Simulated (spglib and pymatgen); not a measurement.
Simulated powder pattern, Cu Kα1, λ = 1.54056 Å (kinematic, ideal powder, no thermal factors, no anomalous dispersion; the 14 strongest lines at most, above 1 %, up to 2θ = 90°):

```
2θ (°)  I/Imax (%)
------  ----------
25.43           25
26.83           33
28.56           19
29.23           50
29.75          100
30.58           80
31.84           16
32.41           56
33.78           93
37.05           24
45.86           32
50.39           25
54.67           24
54.83           17
```

Which structure gives this pattern?
A) LaAs2, P2₁/c (No. 14), a = 4.2601 Å, b = 6.9821 Å, c = 10.7274 Å, α = γ = 90.00°, β = 106.65°
B) La2O3, P-3m1 (No. 164), a = b = 3.9308 Å, c = 6.1120 Å, α = β = 90.00°, γ = 120.00°
C) La3Co, Pnma (No. 62), a = 7.0374 Å, b = 10.0379 Å, c = 6.7771 Å, α = β = γ = 90.00°
D) LaCl3, P6₃/m (No. 176), a = b = 7.5440 Å, c = 4.3717 Å, α = β = 90.00°, γ = 120.00°

C, La3Co, Pnma (No. 62), a = 7.0374 Å, b = 10.0379 Å, c = 6.7771 Å, α = β = γ = 90.00°

Other candidates: LaAs2, DFT-relaxed, Materials Project mp-1102055; La2O3, DFT-relaxed, Materials Project mp-1968; LaCl3, DFT-relaxed, Materials Project mp-22896.

Coordinates from mp-640095 of the Materials Project (computed, not measured). Worked out with spglib and pymatgen to 0.01 Å.
